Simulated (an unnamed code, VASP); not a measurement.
# BN: VASP beside the unnamed code

Aim: how closely do two programs agree when they are given the same cell, functional and k mesh? The cell is taken from a series of VASP runs on this material, whose earlier steps may have relaxed, scaled or displaced it; both programs get it as it stands.

Calculated with the unnamed code; plane waves, with VASP 6.6.1 beside it; zone-centre phonons at LDA.

## Step 1: Set-up

It takes space group P6_3/mmc (No. 194, hexagonal). Conventional cell: a = 2.491 Å, b = 2.491 Å, c = 6.466 Å, α = 90.00°, β = 90.00°, γ = 120.00°. B has 3 N at 1.44 Å nearest. Nearest to N lie 3 B at 1.44 Å. Farther neighbours and most contacts between anions are not listed.

## Step 2: VASP: zone-centre phonons, LDA

Second derivatives magnify differences that forces hide, and they need a tight electronic threshold.

Lines of VASP's logs that name or quote its potential files are left out.

INCAR

```
SYSTEM = BN
PREC = Accurate
ENCUT = 520
EDIFF = 1E-08
NELM = 100
ISMEAR = 0
SIGMA = 0.05
LREAL = .FALSE.
ALGO = Normal
GGA = CA
NBANDS = 14
LORBIT = 11
LWAVE = .FALSE.
LCHARG = .FALSE.
KPAR = 4
IBRION = 8
LEPSILON = .TRUE.
ISIF = 2
```

POSCAR

```
BN
1.0
    2.4905852083      0.0000000000      0.0000000000
   -1.2452926041      2.1569100607      0.0000000000
    0.0000000000      0.0000000000      6.4663671138
B N
2 2
Direct
    0.3333333333      0.6666666667      0.2500000000
    0.6666666667      0.3333333333      0.7500000000
    0.3333333333      0.6666666667      0.7500000000
    0.6666666667      0.3333333333      0.2500000000
```

KPOINTS

```
Automatic mesh
0
Gamma
9 9 3
0 0 0
```

The projector-augmented-wave data sets are B and N (LDA family, release 64).

On the command line:

```sh
mpirun -np 4 vasp_std
```

Numbers of over 12 decimals in the logs are rounded to 6 here.

Output:

```text
[banner, memory and clock lines left out]
running    4 mpi-ranks, on    1 nodes
 distrk:  each k-point on    1 cores,    4 groups
 distr:  one band on    1 cores,    1 groups

 POSCAR found type information on POSCAR B N
 POSCAR found :  2 types and       4 ions
 LDA part: xc-table for (Slater(with rela. corr.)+CA(PZ))
 , standard interpolation
 POSCAR, INCAR and KPOINTS ok, starting setup
 FFT: planning ... GRIDC
 FFT: planning ... GRID_SOFT
 FFT: planning ... GRID
 WAVECAR not read
 entering main loop
       N       E                     dE             d eps       ncg     rms          rms(c)
DAV:   1     0.504744195187E+02    0.50474E+02   -0.84602E+03   680   0.106E+03
DAV:   2    -0.391710517215E+02   -0.89645E+02   -0.82855E+02   922   0.234E+02
DAV:   3    -0.426003269112E+02   -0.34293E+01   -0.34100E+01   882   0.455E+01
DAV:   4    -0.426250420319E+02   -0.24715E-01   -0.24696E-01   780   0.438E+00
DAV:   5    -0.426253184245E+02   -0.27639E-03   -0.27633E-03   876   0.435E-01    0.111E+01
DAV:   6    -0.390665558268E+02    0.35588E+01   -0.70373E+00   762   0.207E+01    0.488E+00
DAV:   7    -0.387011093882E+02    0.36545E+00   -0.49079E-01   840   0.530E+00    0.298E+00
DAV:   8    -0.385850142246E+02    0.11610E+00   -0.30631E-01   828   0.391E+00    0.430E-01
DAV:   9    -0.385806387879E+02    0.43754E-02   -0.16299E-02   768   0.990E-01    0.180E-01
DAV:  10    -0.385806045905E+02    0.34197E-04   -0.67220E-04   822   0.214E-01    0.246E-02
DAV:  11    -0.385806166214E+02   -0.12031E-04   -0.31413E-05   810   0.484E-02    0.179E-02
DAV:  12    -0.385806161693E+02    0.45206E-06   -0.66977E-06   774   0.201E-02    0.114E-03
DAV:  13    -0.385806161589E+02    0.10390E-07   -0.31204E-07   852   0.410E-03    0.342E-04
DAV:  14    -0.385806161631E+02   -0.41950E-08   -0.27366E-09   552   0.455E-04
   1 F= -.38580616E+02 E0= -.38580616E+02  d E =-.365612E-14
 Linear response reoptimize wavefunctions to high precision
DAV:   1    -0.385806161630E+02    0.12915E-09   -0.25678E-10   576   0.148E-04
DAV:   2    -0.385806161630E+02    0.13642E-10   -0.25720E-11   408   0.446E-05
 Linear response G [H, r] |phi>, progress :
  Direction:   1
       N       E                     dE             d eps       ncg     rms
RMM:   1    -0.586471882079E+02   -0.58647E+02    0.40423E+01  1402   0.676E+01
RMM:   2    -0.573679724289E+02    0.12792E+01   -0.24752E+00  1116   0.128E+01
RMM:   3    -0.573923235997E+02   -0.24351E-01   -0.20126E-02  1215   0.104E+00
RMM:   4    -0.573930629070E+02   -0.73931E-03   -0.20226E-04  1238   0.121E-01
RMM:   5    -0.573930780107E+02   -0.15104E-04   -0.54586E-06  1239   0.174E-02
RMM:   6    -0.573930786434E+02   -0.63265E-06    0.10542E-07  1220   0.285E-03
RMM:   7    -0.573930786666E+02   -0.23263E-07    0.10355E-07  1117   0.882E-04
RMM:   8    -0.573930786688E+02   -0.21329E-08    0.66385E-08   885   0.586E-04
 Linear response G [H, r] |phi>, progress :
  Direction:   2
       N       E                     dE             d eps       ncg     rms
RMM:   1    -0.623452833546E+02   -0.62345E+02   -0.22979E+01  1345   0.643E+01
RMM:   2    -0.608940250625E+02    0.14513E+01   -0.18235E+00  1122   0.109E+01
RMM:   3    -0.609103671327E+02   -0.16342E-01   -0.16521E-02  1197   0.874E-01
RMM:   4    -0.609107711548E+02   -0.40402E-03   -0.17459E-04  1226   0.102E-01
RMM:   5    -0.609107788253E+02   -0.76704E-05   -0.42730E-06  1236   0.140E-02
RMM:   6    -0.609107792610E+02   -0.43571E-06   -0.79816E-07  1213   0.224E-03
RMM:   7    -0.609107792917E+02   -0.30665E-07   -0.98727E-07  1070   0.762E-04
RMM:   8    -0.609107792950E+02   -0.33266E-08   -0.11257E-06   842   0.564E-04
RMM:   9    -0.609107792968E+02   -0.18501E-08   -0.19260E-06   759   0.548E-04
RMM:  10    -0.609107792936E+02    0.32644E-08   -0.50909E-06   702   0.548E-04
RMM:  11    -0.609107792930E+02    0.58407E-09    0.51727E-06   685   0.549E-04
 Linear response G [H, r] |phi>, progress :
  Direction:   3
       N       E                     dE             d eps       ncg     rms
RMM:   1    -0.553929167583E+02   -0.55393E+02    0.10297E+02  1222   0.773E+01
RMM:   2    -0.586683036496E+02   -0.32754E+01   -0.17015E+00  1055   0.929E+00
RMM:   3    -0.586960226262E+02   -0.27719E-01   -0.39484E-02  1132   0.115E+00
RMM:   4    -0.586964514815E+02   -0.42886E-03   -0.60645E-04  1155   0.139E-01
RMM:   5    -0.586964615402E+02   -0.10059E-04   -0.14334E-05  1122   0.207E-02
RMM:   6    -0.586964617593E+02   -0.21910E-06   -0.49251E-07  1054   0.338E-03
RMM:   7    -0.586964617639E+02   -0.45373E-08   -0.70032E-08   930   0.666E-04
 Linear response to external field (no local field effect), progress :
  Direction:   1
       N       E                     dE             d eps       ncg     rms          rms(c)
RMM:   1    -0.425584063549E+00   -0.42558E+00   -0.19458E+00  1325   0.299E+00
RMM:   2    -0.435527532370E+00   -0.99435E-02   -0.30437E-03  1150   0.275E-01
[...]
RMM:   4    -0.215451454276E+00   -0.26449E-06   -0.25758E-07  1080   0.239E-03
RMM:   5    -0.215451457131E+00   -0.28546E-08   -0.53021E-09   900   0.260E-04
 change of polarisation eV/A/(eV/A) component  3 :    -0.031    -0.040     0.431
 dielectric tensor                  component  3 :    -0.163    -0.206     3.245
 Linear response to external field, progress :
  Direction:   1
[...]
RMM:   7    -0.194331857376E+00   -0.90410E-04   -0.72503E-07  1125   0.422E-03    0.981E-04
RMM:   8    -0.194335190419E+00   -0.33330E-05   -0.88339E-08  1097   0.149E-03    0.300E-04
RMM:   9    -0.194336514798E+00   -0.13244E-05   -0.59203E-09  1098   0.436E-04    0.228E-05
RMM:  10    -0.194335696700E+00    0.81810E-06   -0.19765E-10   787   0.666E-05    0.750E-06
 change of polarisation eV/A/(eV/A) component  3 :    -0.031    -0.039     0.362
 dielectric tensor                  component  3 :    -0.162    -0.205     2.884
 Linear response DOF=           4
 Linear response progress:
  Degree of freedom:   1/  4
       N       E                     dE             d eps       ncg     rms          rms(c)
RMM:   1    -0.565733396821E-01   -0.56573E-01   -0.70814E-02  5442   0.167E+00
RMM:   2    -0.422689940168E-01    0.14304E-01   -0.29418E-03  3759   0.350E-01    0.220E-01
RMM:   3    -0.417608528223E-01    0.50814E-03    0.39019E-04  3777   0.147E-01    0.120E-01
RMM:   4    -0.420841144664E-01   -0.32326E-03    0.29755E-04  3634   0.152E-01    0.136E-02
RMM:   5    -0.421604757931E-01   -0.76361E-04   -0.48443E-05  3957   0.184E-02    0.145E-03
RMM:   6    -0.421571262937E-01    0.33495E-05   -0.47684E-06  4020   0.165E-03    0.712E-04
RMM:   7    -0.421521137393E-01    0.50126E-05   -0.58879E-06  3877   0.976E-04    0.834E-05
RMM:   8    -0.421525968096E-01   -0.48307E-06   -0.98349E-08  4125   0.180E-04    0.358E-05
RMM:   9    -0.421525507072E-01    0.46102E-07   -0.15445E-07  4220   0.422E-05    0.669E-06
RMM:  10    -0.421524793470E-01    0.71360E-07    0.30375E-07  4290   0.187E-05    0.120E-06
RMM:  11    -0.421525402104E-01   -0.60863E-07    0.24639E-07  3651   0.957E-06    0.206E-07
RMM:  12    -0.421525339345E-01    0.62759E-08    0.32060E-07  2553   0.798E-06    0.126E-07
RMM:  13    -0.421524186633E-01    0.11527E-06    0.38895E-07  2111   0.780E-06    0.740E-08
 first order change of Fermi-energy  -0.31911E-04
 force on displaced ion       1 direction 1 : -42.646   0.007   0.000
 Born effective charge ion    1 direction 1 :   2.704   0.000   0.000
 Linear response progress:
  Degree of freedom:   2/  4
       N       E                     dE             d eps       ncg     rms          rms(c)
RMM:   1    -0.473349240816E-01   -0.47335E-01    0.42971E-02  1738   0.134E+00
RMM:   2    -0.476252272355E-01   -0.29030E-03   -0.56535E-04  1380   0.170E-01    0.146E-01
RMM:   3    -0.473754326858E-01    0.24979E-03   -0.52045E-05  1321   0.508E-02    0.865E-02
RMM:   4    -0.473110215338E-01    0.64411E-04   -0.64741E-05  1385   0.526E-02    0.761E-03
RMM:   5    -0.472509070474E-01    0.60114E-04   -0.54077E-06  1430   0.130E-02    0.165E-03
RMM:   6    -0.472412494206E-01    0.96576E-05   -0.89075E-08  1507   0.219E-03    0.580E-04
RMM:   7    -0.472393577067E-01    0.18917E-05   -0.90517E-09  1508   0.560E-04    0.162E-04
RMM:   8    -0.472392938116E-01    0.63895E-07   -0.82071E-09  1527   0.195E-04    0.339E-05
RMM:   9    -0.472394691169E-01   -0.17531E-06   -0.19963E-08  1530   0.471E-05    0.971E-06
RMM:  10    -0.472395548788E-01   -0.85762E-07   -0.10915E-09  1584   0.190E-05    0.196E-06
RMM:  11    -0.472395321706E-01    0.22708E-07   -0.36320E-09  1408   0.585E-06    0.490E-07
RMM:  12    -0.472395365050E-01   -0.43344E-08    0.20558E-10   973   0.376E-06    0.999E-08
 first order change of Fermi-energy   0.68829E-04
 force on displaced ion       1 direction 3 :  -0.000   0.000 -13.752
 Born effective charge ion    1 direction 3 :  -0.000   0.000   0.818
 Linear response progress:
  Degree of freedom:   3/  4
       N       E                     dE             d eps       ncg     rms          rms(c)
RMM:   1    -0.239179761400E+00   -0.23918E+00    0.13110E-01  4395   0.356E+00
RMM:   2    -0.229703562311E+00    0.94762E-02   -0.36913E-03  3789   0.517E-01    0.283E-01
RMM:   3    -0.230515339180E+00   -0.81178E-03   -0.10689E-03  3581   0.236E-01    0.151E-01
RMM:   4    -0.232869371195E+00   -0.23540E-02   -0.10448E-03  3361   0.226E-01    0.252E-02
RMM:   5    -0.232882309696E+00   -0.12939E-04   -0.58025E-06  4132   0.383E-02    0.152E-03
RMM:   6    -0.232888814666E+00   -0.65050E-05    0.21421E-06  4161   0.315E-03    0.886E-04
RMM:   7    -0.232883552036E+00    0.52626E-05    0.60130E-06  4093   0.737E-04    0.131E-04
RMM:   8    -0.232886231785E+00   -0.26797E-05   -0.13015E-06  3901   0.254E-04    0.220E-05
RMM:   9    -0.232886396280E+00   -0.16449E-06   -0.56599E-07  4298   0.693E-05    0.447E-06
RMM:  10    -0.232886312262E+00    0.84018E-07   -0.46392E-07  4225   0.263E-05    0.111E-06
RMM:  11    -0.232886339976E+00   -0.27714E-07   -0.50227E-07  3731   0.189E-05    0.370E-07
RMM:  12    -0.232886311001E+00    0.28975E-07   -0.49072E-07  2701   0.176E-05    0.193E-07
RMM:  13    -0.232886348651E+00   -0.37651E-07   -0.53650E-07  2328   0.173E-05    0.947E-08
 first order change of Fermi-energy   0.14566E-04
 force on displaced ion       3 direction 1 : -42.720   0.002   0.000
 Born effective charge ion    3 direction 1 :  -2.705   0.001   0.000
 Linear response progress:
  Degree of freedom:   4/  4
       N       E                     dE             d eps       ncg     rms          rms(c)
RMM:   1    -0.263525766008E+00   -0.26353E+00    0.14966E-01  1543   0.314E+00
RMM:   2    -0.263758557141E+00   -0.23279E-03   -0.13064E-03  1370   0.268E-01    0.196E-01
RMM:   3    -0.263917622409E+00   -0.15907E-03   -0.15624E-03  1282   0.236E-01    0.868E-02
RMM:   4    -0.264930721178E+00   -0.10131E-02   -0.69845E-04  1317   0.158E-01    0.144E-02
RMM:   5    -0.264952415612E+00   -0.21694E-04   -0.14509E-05  1454   0.245E-02    0.312E-03
RMM:   6    -0.264985302843E+00   -0.32887E-04   -0.86240E-07  1473   0.528E-03    0.108E-03
RMM:   7    -0.264968277350E+00    0.17025E-04   -0.11439E-07  1334   0.205E-03    0.136E-04
RMM:   8    -0.264967800244E+00    0.47711E-06    0.13260E-08  1555   0.321E-04    0.205E-05
RMM:   9    -0.264968156089E+00   -0.35584E-06    0.62004E-08  1410   0.414E-05    0.944E-06
RMM:  10    -0.264968194740E+00   -0.38651E-07   -0.13337E-09  1569   0.160E-05    0.106E-06
RMM:  11    -0.264968150957E+00    0.43783E-07    0.26941E-09  1256   0.675E-06    0.406E-07
RMM:  12    -0.264968190422E+00   -0.39465E-07    0.30530E-09   966   0.600E-06    0.476E-08
 first order change of Fermi-energy   0.18746E-04
 force on displaced ion       3 direction 3 :  -0.000   0.000 -13.969
 Born effective charge ion    3 direction 3 :   0.000   0.000  -0.819
 Born effective charges drift removed
 Linear response finished
```

(Continued in part 2 of 3.)

[Lines on the potential files, build, host, timing and source positions are cut from VASP's logs without a mark.]

[Logs are printed without paths, hosts, clocks, repeated set-up lines and the standing remarks that a program may print on its own settings, such as how far it seeks lower states.]

[Hosts, paths, dates, database ids (printed as entryN), source tags and the programs' standing remarks are cut or masked in the printed files.]
